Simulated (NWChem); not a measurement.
```csv
,SMILES,formula,geometry optimised at
A,N[Si](N)(N)O,SiN3H7O,B3LYP/6-31G* (spherical d)
B,C=C(F)[SiH3],C2H5FSi,PBE-D3(BJ)/def2-SVP
C,BCC=C,C3H7B,PBE-D3(BJ)/def2-SVP
D,C1C[SiH2]O1,C2H6OSi,PBE-D3(BJ)/def2-SVP
```

**Question.** Rank by lowest singlet excitation energy, lowest first, as NWChem gives it at B3LYP/6-31+G*, full TDDFT. Flexible species stand in one conformer each, which need not be the lowest.

**Answer.** C (4.57 eV), A (5.57 eV), D (5.83 eV), B (6.40 eV)
